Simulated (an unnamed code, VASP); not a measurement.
## Cross-check of SnTe2 between VASP and the unnamed code

Wanted: the spread between two codes on one cell, functional and k mesh. The cell is taken from a series of runs on this material, whose earlier steps may have relaxed, scaled, displaced or heated it; both programs get it as it stands.

Calculated with the unnamed code; plane waves, with VASP 6.6.1 beside it; PBE.

## (1) The structure

The cell holds 3 atoms: 1 Sn and 2 Te. Its edges and angles: a = 3.840 Å, b = 3.812 Å, c = 32.411 Å, α = 90.0°, β = 90.0°, γ = 120.2°. Vacuum lies along c.

## (2) the unnamed code: zone-centre phonons, PBE

The unnamed code runs on its PAW soft_1 files.

Second derivatives magnify differences that forces hide, and they need a tight electronic threshold.

File input.yaml:

```yaml
crystal:
  lattice:
    - [3.8402042712, 0.0, 0.0]
    - [-1.9201021356, 3.2927865887, 0.0]
    - [0.0, 0.0, 32.41096548]
  atoms:
    - { symbol: Sn, position: [0.331921587, 0.6638431739, 0.3085375537] }
    - { symbol: Te, position: [0.6673725398, 0.3347450797, 0.3746370601] }
    - { symbol: Te, position: [0.6673725398, 0.3347450797, 0.2424380472] }
  periodic: [true, true, false]
kpoints:
  mp_grid: { grid: [12, 12, 1] }
hamiltonian:
  xc: pbe
  pseudopotentials: { kind: paw, paw: { folder: soft_1 } }
scf:
  occupations: { method: methfessel_paxton, width: 0.2 }
output:
  eigenvalues: true
phonons:
  method: dfpt
```

On the command line:

```
> dft run input.yaml --threads 4 --pin off --max-ram 16384MiB --backend cpu --events-out ev --progress --plain --runs-dir out
```

Numbers of over 12 decimals in the logs are rounded to 6 here.

Output:

```text
Warning: crystal.symmetry: narrowed to the stabiliser of the run's FFT grids — unitary ops 4 → 2. A phonons.method: dfpt run fills in the rows of the dynamical matrix that it does not solve by its symmetry operations, which is exact only for operations that map its FFT grids onto themselves: filled in by any other, the frequencies could depend on the order in which like atoms are typed, or, by more than the grids' own error, on where the crystal sits among the grids' points. Excluded: 2 operations. The run can therefore solve more perturbations, solve them on more k-points, or both, and cost more. [rest of the remark cut]
Engine: dft, aarch64-unknown-linux-gnu
Pseudopotentials: kind: paw
Pseudopotential: Sn, paw, valence charge 14, recommended cutoff 420 eV (normal), soft_1/Sn.paw
Pseudopotential: Te, paw, valence charge 16, recommended cutoff 420 eV (normal), soft_1/Te.paw
Functional definition: PBE
  parameter kappa = 0.804
  parameter beta = 0.066725
  exchange = pbe_x(kappa = kappa, mu = beta*pi^2/3)
  correlation = pbe_c(beta = beta)
Crystal: 3 atoms, lattice volume = 409.836 Å³
Basis set: ecut = 420 eV, 8029 PW (Γ), exchange–correlation on 54×54×450 points (8 copies of the dense FFT grid, shifted against one another)
Bands: 28, of which v1, the nominal top of the filled ones, is band 23 counted from 1 (22 counted from 0)
Symmetry: 4 space group operations
k-points: 43 of 144 (irreducible under 2 space group operations, time reversal used)
Non-local potential: Sn, projectors of the file, l = 0: 2, l = 1: 2, l = 2: 2, l = 3: 1
Non-local potential: Te, projectors of the file, l = 0: 2, l = 1: 2, l = 2: 2, l = 3: 1
PAW form: soft (Blöchl's): semilocal exchange-correlation on the pseudo side does not see the compensation charge
PAW one-centre angular grid: Sn, 590 points (default); XC on 64 Gauss nodes
PAW one-centre angular grid: Te, 590 points (default); XC on 64 Gauss nodes
Initial density: superposition of atomic densities (neutral atoms: chi_scale 0, normalization atom)
Initial wavefunctions: pseudopotential atomic-orbital guess
Functional: x = pbe(κ = 0.804, μ = 0.219515), c = pbe(β = 0.066725)
iter 1 solved again at ethr=4.58e-4 eV; its pass at ethr=3.10e-3 eV (dr2=2.11e-1 eV) is discarded
SCF iter   1: F=—  HF=-19984.116416 eV  |F-HF|=—  |Δ(HF+E_count)|=         —  Δρ=6.05e-3  dr2=2.16e-1  ethr=4.58e-4  ⟨swp⟩=2.0  Hψ=10045  notcnv=0
preconditioner: auto → LDOS  [metal: Δε(μ)=0.020 eV  Ē_g=8.039 eV  σ=0.200 eV  W_gap=0.09  n_scr=22 (ndim 8)  ℏωp=7.3 eV  f_vac=0.735  D(μ)=2.47/eV (n_scr^D=10)  β→1.0]
SCF iter   2: F=—  HF=-19984.065992 eV  |F-HF|=—  |Δ(HF+E_count)|=   5.04e-2  S|Δr|=    0.00e0  Δρ=2.09e-3  dr2=2.04e-2  ethr=4.58e-4  ⟨swp⟩=3.4  Hψ=2560  notcnv=0
SCF iter   3: F=—  HF=-19984.071042 eV  |F-HF|=—  |Δ(HF+E_count)|=   5.05e-3  S|Δr|=    0.00e0  Δρ=1.08e-3  dr2=1.26e-2  ethr=4.44e-5  ⟨swp⟩=2.9  Hψ=2649  notcnv=0  defer=1
SCF iter   4: F=—  HF=-19984.068025 eV  |F-HF|=—  |Δ(HF+E_count)|=   3.02e-3  S|Δr|=    0.00e0  Δρ=2.10e-4  dr2=3.25e-4  ethr=2.74e-5  ⟨swp⟩=3.7  Hψ=2604  notcnv=0  defer=7
SCF iter   5: F=—  HF=-19984.067931 eV  |F-HF|=—  |Δ(HF+E_count)|=   9.36e-5  S|Δr|=    0.00e0  Δρ=5.87e-5  dr2=3.81e-5  ethr=7.07e-7  ⟨swp⟩=3.4  Hψ=2372  notcnv=0  defer=7
SCF iter   6: F=—  HF=-19984.067931 eV  |F-HF|=—  |Δ(HF+E_count)|=   8.26e-7  S|Δr|=    0.00e0  Δρ=1.23e-5  dr2=4.31e-7  ethr=8.28e-8  ⟨swp⟩=2.7  Hψ=2364  notcnv=0  defer=7
SCF iter   7: F=—  HF=-19984.067923 eV  |F-HF|=—  |Δ(HF+E_count)|=   7.73e-6  S|Δr|=    0.00e0  Δρ=2.47e-6  dr2=3.24e-8  ethr=9.37e-10  ⟨swp⟩=3.9  Hψ=2569  notcnv=0  defer=7
SCF iter   8: F=—  HF=-19984.067923 eV  |F-HF|=—  |Δ(HF+E_count)|=   9.47e-8  S|Δr|=    0.00e0  Δρ=7.35e-7  dr2=1.54e-9  ethr=7.04e-11  ⟨swp⟩=3.6  Hψ=2644  notcnv=0  defer=7
SCF iter   9: F=—  HF=-19984.067923 eV  |F-HF|=—  |Δ(HF+E_count)|=   5.13e-9  S|Δr|=    0.00e0  Δρ=1.95e-7  dr2=1.24e-10  ethr=3.35e-12  ⟨swp⟩=2.6  Hψ=2340  notcnv=0  defer=7
SCF iter  10: F=—  HF=-19984.067923 eV  |F-HF|=—  |Δ(HF+E_count)|=   1.51e-9  S|Δr|=    0.00e0  Δρ=7.58e-8  dr2=2.74e-11  ethr=1.00e-12  ⟨swp⟩=2.2  Hψ=1861  notcnv=0  defer=7
SCF iter  11: F=-19984.067923 eV  HF=-19984.067923 eV  |F-HF|=5.09e-11  |Δ(HF+E_count)|=  2.33e-10  S|Δr|=    0.00e0  Δρ=1.64e-8  dr2=6.58e-13  ethr=1.00e-12  ⟨swp⟩=15.3  Hψ=8601  notcnv=0
SCF 1 converged in 11 iterations: F = -19984.067923 eV  dr2 = 6.58e-13
  greatest PAW one-centre occupation: 0.998 electrons in one spin orbital (limit 2), on the Te atom at site 2 (counted from 0), in its partial waves of l = 2
DFPT response loops at Γ: preconditioner auto → none (partly filled bands, converged f_vac=0.738); β = 0.50; Broyden in place of MSR1
SCF converged after 11 iterations
Stability not checked: this state was not tested for a lower state beside it, because cold or Methfessel-Paxton smearing, or corrected tetrahedra, fill the levels in a way that the test cannot read (fill_not_monotonic; see scf.lower_state_search)
Free energy (F): -19984.067923 eV
Harris-Foulkes:  -19984.067923 eV  (|F-HF|=5.09e-11)
Internal energy: -19984.067890 eV  (E = F + TS)
E sigma→0 (E₀):  -19984.067915 eV
Entropy (-TS):   -0.000033 eV (-0.011 meV/atom)
Fermi energy:    -5.099985 eV
--- Per-component energies (eV) ---
  E_band       = -1250.363397
  E_kinetic    = 508.900564
  E_local      = -94579.978099  (includes V_loc(G=0)·N_el)
  E_nonlocal   = 275.067446
  E_hartree    = 46968.959699
  E_xc         = -369.408859
  E_vxc        = -282.001028  (∫ρ·V_xc dr)
  E_paw        = -13708.868323  (= ΣΔE_a)
  E_vpaw       = -1110.272073  (= ΣTr[D̂ρ^β])
  E_aug_tail   = 0.000469  (compensation charges beyond the density's cutoff)
  E_ewald      = 40921.259214
  E_smearing   = -0.000033  (= −TS)
  E_closure    = 0.000000  (closes the sum)
  Σ components = -19984.067923   (vs F -19984.067923, Δ=0.00e0)
--- Band table (eV; the first three rows and the last of 43) ---
  k-point 0: bands = [... 19 lower, -4.5055, -4.4544, -4.4152, -4.0067, -3.9434, -1.1125 (-1.1126°), -0.9701 (-0.9701°), -0.9135, ... 1 higher]
  k-point 1: bands = [... 19 lower, -5.3391, -4.6846, -4.5195, -4.1115, -4.0090, -1.3809 (-1.3809°), -0.8777 (-0.8777°), -0.8557, ... 1 higher]
  k-point 2: bands = [... 19 lower, -6.5293, -5.6390, -5.0968, -4.3743, -3.9825, -2.1472, -0.7754 (-0.7754°), -0.5389, ... 1 higher]
  k-point 42: bands = [... 19 lower, -8.2200, -8.1060, -6.7330, -5.9445, -5.2100, -3.3200, -1.1869, -1.0408, ... 1 higher]
  ° read free of the cell's end (the report's vacuum.weakly_bound_levels)
--- Phonons (Γ-DFPT): 9 representative perturbations + reference, on 43 of 144 k-points (Σ response iterations 34) ---
  ASR residual: 2.754e-4 → 0.000e0 eV/Å²; symmetrization residual: 9.446e-5 eV/Å²
  The last average, over the group as it would stand without the narrowing to the FFT grids, took up to 2.979e-5 eV/Å² of the zone centre's force constants
  ASR residual per site (eV/Å²): 2.75e-4 7.90e-5 6.40e-5
  Γ frequencies (cm⁻¹): 0.00 0.00 0.00 51.70 52.69 82.72 83.04 96.90 101.93
  non-analytic LO–TO correction: not included (Born effective charges unavailable; polar crystals: no LO–TO splitting at Γ)
```

The job ended after 2.5 min (4 threads of Arm Neoverse V1, shared host; peak memory 1.9 GiB).

[end of part 1 of 2]

[Lines on the potential files, build, host, timing and source positions are cut from VASP's logs without a mark.]

[Logs are printed without paths, hosts, clocks, repeated set-up lines and the standing remarks that a program may print on its own settings, such as how far it seeks lower states.]

[Hosts, paths, dates, database ids (printed as entryN), source tags and the programs' standing remarks are cut or masked in the printed files.]

[VASP runs that did not converge can be left out without a line of their own.]
